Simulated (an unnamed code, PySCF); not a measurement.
System: C2H2, charge 0, multiplicity 1. 
Geometry from a B3LYP-D3(BJ)/def2-TZVP (unnamed code) optimisation:
```
C
C 1 1.2908
H 1 1.0874 2 120.46
H 1 1.0874 3 119.08 2 180.00
```

Quantity: vertical triplet-singlet gap (E(triplet) - E(singlet); each state is the SCF solution reached for its spin; the UHF <S^2> is 2.30 for the triplet (pure: 2.00); for the triplet T1 is 0.051; for the singlet the Hartree-Fock reference is unstable and T1 is 0.017), in kJ/mol. Valence correlation only, unless marked. UHF or UKS for open shells. No spin-orbit coupling. Non-relativistic. CBS(X,Y): correlation extrapolated as X^-3; Hartree-Fock from the larger set.

| level | program | vertical triplet-singlet gap (kJ/mol) |
|---|---|---|
| BHLYP/def2-TZVPD | unnamed code | [?] |
| M06-2X/def2-TZVPD | PySCF | 189.3 |
| B2PLYP/def2-TZVPD | unnamed code | [?] |
| SCS-MP2/def2-SVPD | unnamed code | 214.2 |
| CCSD(T)/CBS(def2-TZVPPD,def2-QZVPPD) | unnamed code | 199.3 |

**Question.** Some entries are withheld; supply them.

**Answer.** 
- BHLYP/def2-TZVPD, vertical triplet-singlet gap (kJ/mol): 192.3
- B2PLYP/def2-TZVPD, vertical triplet-singlet gap (kJ/mol): 200.1
